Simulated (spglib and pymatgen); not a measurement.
Space group P6₃/m (No. 176); a = b = 9.5916 Å, c = 4.4762 Å, α = β = 90.00°, γ = 120.00°

| atom | site | symmetry | x | y | z |
|---|---|---|---|---|---|
| K | 2d | -6.. | 0.6667 | 0.3333 | 0.2500 |
| Mo | 6h | m.. | 0.0225 | 0.1712 | 0.2500 |
| S | 6h | m.. | 0.3185 | 0.2774 | 0.2500 |

All Mo atoms are moved by 0.15 Å along [110], the rest is kept.

Q: Give the symmetry of the changed crystal and its independent sites.

A: Monoclinic, point group m (order 2, from 12), Pearson symbol mP14. Geometry alone; nothing is said of energy. Sites in one of the equivalent settings:

Space group Pm (No. 6); a = c = 9.5916 Å, b = 4.4762 Å, α = γ = 90.00°, β = 120.00°

```json
[
 {"atom": "K", "site": "1b", "symmetry": "m", "x": "0.6667", "y": "0.5000", "z": "0.3333"},
 {"atom": "K", "site": "1a", "symmetry": "m", "x": "0.3333", "y": "0.0000", "z": "0.6667"},
 {"atom": "Mo", "site": "1b", "symmetry": "m", "x": "0.8444", "y": "0.5000", "z": "0.8669"},
 {"atom": "Mo", "site": "1a", "symmetry": "m", "x": "0.1869", "y": "0.0000", "z": "0.1643"},
 {"atom": "Mo", "site": "1a", "symmetry": "m", "x": "0.9931", "y": "0.0000", "z": "0.8444"},
 {"atom": "Mo", "site": "1b", "symmetry": "m", "x": "0.0382", "y": "0.5000", "z": "0.1869"},
 {"atom": "Mo", "site": "1b", "symmetry": "m", "x": "0.1643", "y": "0.5000", "z": "0.9931"},
 {"atom": "Mo", "site": "1a", "symmetry": "m", "x": "0.8669", "y": "0.0000", "z": "0.0382"},
 {"atom": "S", "site": "1b", "symmetry": "m", "x": "0.9588", "y": "0.5000", "z": "0.6815"},
 {"atom": "S", "site": "1a", "symmetry": "m", "x": "0.0412", "y": "0.0000", "z": "0.3185"},
 {"atom": "S", "site": "1a", "symmetry": "m", "x": "0.2774", "y": "0.0000", "z": "0.9588"},
 {"atom": "S", "site": "1b", "symmetry": "m", "x": "0.7226", "y": "0.5000", "z": "0.0412"},
 {"atom": "S", "site": "1b", "symmetry": "m", "x": "0.3185", "y": "0.5000", "z": "0.2774"},
 {"atom": "S", "site": "1a", "symmetry": "m", "x": "0.6815", "y": "0.0000", "z": "0.7226"}
]
```

The structure is the DFT-relaxed one (GGA, GGA+U or r2SCAN) of Materials Project entry mp-1103996. Analysis: spglib and pymatgen, 0.01 Å.
